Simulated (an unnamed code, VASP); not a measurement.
# AsPO in two plane-wave programs, part 2 of 2

One calculation is typed for both programs; each brings its own data sets. How far apart do they land? The cell is invented: As first built, before any earlier steps moved the atoms or strained the cell (in the runner's words): As for N in the PNO structure of space group I2_12_12_1. It may not be a known or stable phase. The two relaxations start from unlike cells of this crystal (the structure described is the unnamed code's start), so only their ends are compared.

VASP 6.6.1 and the unnamed code.

So far: Set-up; the unnamed code: relaxation of cell and atoms, LDA; VASP: relaxation of cell and atoms, LDA.

### 3. VASP: relaxation of cell and atoms, LDA (continued)

Level of this step: LDA; plane waves and PAW (P, As, O); invented cell (VASP).

Numbers of over 12 decimals in the logs are rounded to 6 here.

From OUTCAR (step 3):

```text
ion  position               nearest neighbor table
   1  0.627  0.377  0.250-   6 1.65   5 1.65   4 2.25   3 2.25
   2  0.873  0.123  0.750-   6 1.65   5 1.65   3 2.25   4 2.25
   3  0.750  0.554  0.804-   2 2.25   1 2.25
   4  0.250  0.946  0.696-   1 2.25   2 2.25
   5  0.865  0.250  0.115-   1 1.65   2 1.65
   6  0.635  0.750  0.385-   2 1.65   1 1.65

  LATTYP: Found a body centered orthorhombic cell.
 ALAT       =     4.5015842672
 B/A-ratio  =     1.2776327765
 C/A-ratio  =     1.8374868597

 Subroutine GETGRP returns: Found  4 space group operations
 (whereof  1 operations were pure point group operations)

The static configuration has the point symmetry C_1 .
 The point group associated with its full space group is D_2 .

 Found     46 irreducible k-points:

   k-points           NKPTS =     46   k-points in BZ     NKDIM =     46   number of bands    NBANDS=     22

   dimension x,y,z NGX =    48 NGY =   48 NGZ =   48
   dimension x,y,z NGXF=    96 NGYF=   96 NGZF=   96

   ENCUT  =  600.0 eV  44.10 Ry    6.64 a.u.  11.02 11.02 11.02*2*pi/ulx,y,z

   NELECT =      32.0000    total number of electrons

 k-points in reciprocal lattice and weights: Automatic mesh
   0.00000000  0.00000000  0.00000000       0.005
   0.16666667  0.00000000 -0.00000000       0.019
   0.33333333  0.00000000 -0.00000000       0.019
   0.50000000  0.00000000 -0.00000000       0.009
  -0.00000000  0.16666667  0.00000000       0.019
   0.16666667  0.16666667  0.00000000       0.037
   0.33333333  0.16666667  0.00000000       0.037
   0.50000000  0.16666667 -0.00000000       0.037
  -0.33333333  0.16666667  0.00000000       0.037
[...]
-0.33333333 -0.33333333  0.33333333       0.009
   0.50000000  0.50000000  0.50000000       0.005

 average (electrostatic) potential at core
       1 -87.9695       2 -87.9695       3 -53.4936       4 -53.4936       5 -74.5579
       6 -74.5579

 E-fermi :   4.8559

 k-point     1 :       0.0000    0.0000    0.0000
  band No.  band energies     occupation
    ...
     12      -0.5710      2.00000
     13       1.7141      2.00000
     14       2.9083      2.00000
     15       3.3583      2.00000
     16       4.0282      2.00000
     17       5.4564      0.00000
     18       6.1973      0.00000
     19       6.2938      0.00000
     20       6.7468      0.00000
     21       7.2440      0.00000
    ...

 k-point     2 :       0.1667    0.0000   -0.0000
  band No.  band energies     occupation
    ...
     12      -0.5229      2.00000
     13       1.4739      2.00000
     14       2.6371      2.00000
     15       3.1679      2.00000
     16       3.7334      2.00000
     17       5.8336      0.00000
     18       6.3696      0.00000
     19       6.4632      0.00000
     20       6.8036      0.00000
     21       7.4889      0.00000
    ...

 k-point     3 :       0.3333    0.0000   -0.0000
  band No.  band energies     occupation
    ...
     12      -0.2368      2.00000
     13       1.1203      2.00000
     14       2.0464      2.00000
     15       2.8996      2.00000
     16       3.3615      2.00000
     17       5.6344      0.00000
     18       6.7470      0.00000
     19       6.9693      0.00000
     20       7.6137      0.00000
     21       8.0141      0.00000
    ...

  Total        0.0014619      0.0043082      0.0047636      0.0000000      0.0000000      0.0000000
  in kB        0.0218940      0.0645229      0.0713431      0.0000000      0.0000000      0.0000000
  external PRESSURE =       0.0525867 kB  Pullay stress =       0.0000000 kB

  energy-cutoff  :      600.00
  volume of cell :      106.98
      direct lattice vectors                 reciprocal lattice vectors
    -2.248981508  2.875918335  4.134981659     0.000000000  0.173857510  0.120919521
     2.248981508 -2.875918335  4.134981659     0.222322860  0.000000000  0.120919521
     2.248981508  2.875918335 -4.134981659     0.222322860  0.173857510  0.000000000

 POSITION                                       TOTAL-FORCE (eV/Angst)
 -----------------------------------------------------------------------------------
     -0.00000      1.43796      3.11882         0.000000     -0.000000      0.003720
      0.00000      4.31388      1.01617         0.000000      0.000000     -0.003720
      1.36963      2.87592      2.06749         0.000912      0.000000      0.000000
      3.12833      0.00000      2.06749        -0.000912      0.000000      0.000000
     -1.12449      2.09757      4.13498         0.000000      0.001040      0.000000
      1.12449      0.77835      4.13498         0.000000     -0.001040      0.000000
 -----------------------------------------------------------------------------------
    total drift:                               -0.000196     -0.001623     -0.000160

  FREE ENERGIE OF THE ION-ELECTRON SYSTEM (eV)
  ---------------------------------------------------
  free  energy   TOTEN  =       -37.2733432785 eV

  energy  without entropy=      -37.2728791055  energy(sigma->0) =      -37.27311119

 reached required accuracy - stopping structural energy minimisation

 total charge
# of ion       s       p       d       tot
------------------------------------------
    1        1.004   1.353   0.000   2.357
    2        1.004   1.353   0.000   2.357
    3        1.301   1.453   0.052   2.806
    4        1.301   1.453   0.052   2.806
    5        1.564   3.554   0.000   5.119
    6        1.564   3.554   0.000   5.119
--------------------------------------------------
tot          7.739  12.721   0.104  20.564

[... 3 further parts left out ...]
```

CONTCAR:

```
AsPO
   1.00000000000000
    -2.2489815081582223    2.8759183349432305    4.1349816594194087
     2.2489815081582223   -2.8759183349432305    4.1349816594194087
     2.2489815081582223    2.8759183349432305   -4.1349816594194087
  P               As              O
     2     2     2
Direct
     0.6271255946992910    0.3771256885992898    0.2499999061000011
     0.8728742175007113    0.1228743114007102    0.7499999061000011
     0.7500000000000000    0.5545006726508005    0.8045006726508005
     0.2500000000000000    0.9454995290492038    0.6954995290492038
     0.8646781644614165    0.2500000000000000    0.1146781644614165
     0.6353218355385835    0.7500000000000000    0.3853218355385835
```

The run keeps the 4 symmetry operations of its start, so it cannot find a distortion of lower symmetry.

### 4. Comparison

Known differences besides the potentials themselves: the two LDA forms differ slightly; the data sets hold 52 valence electrons in the unnamed code (on its default PAW (the set named soft_2) files) and 32 in VASP; the cutoff is 420 eV in the unnamed code and 600 eV in VASP; VASP's log shows a relativistic correction to its local exchange, the unnamed code's none; the unnamed code adds a Pulay correction to the stress that steers its cell, VASP none. Total energies have different zeros and are not compared.

The two programs side by side:

```csv
quantity,unnamed code,VASP,difference
volume (Å³),106.91,106.98,-0.06 %
"edge a after relaxation, in the typed setting (Å)",5.511,5.516,-0.09 %
```

### 5. What came out

```json
{
  "difference in edge a after relaxation, in the typed setting (relaxation of cell and atoms, LDA)": "-0.085 %"
}
```

**Reading.** The difference in edge a after relaxation, in the typed setting is -0.085 % (relaxation of cell and atoms, LDA), within the 1.2 % picked in this series as the mark of a large difference, as far as the stopping tolerances let one tell. The data sets hold unlike numbers of valence electrons (52 in the unnamed code and 32 in VASP), so part of the differences may come from the potentials. How closely two codes agree says nothing of how well the functional describes the real material.

[Lines on the potential files, build, host, timing and source positions are cut from VASP's logs without a mark.]

[Logs are printed without paths, hosts, clocks, repeated set-up lines and the standing remarks that a program may print on its own settings, such as how far it seeks lower states.]

[Hosts, paths, dates, database ids (printed as entryN), source tags and the programs' standing remarks are cut or masked in the printed files.]

[VASP runs that did not converge can be left out without a line of their own.]
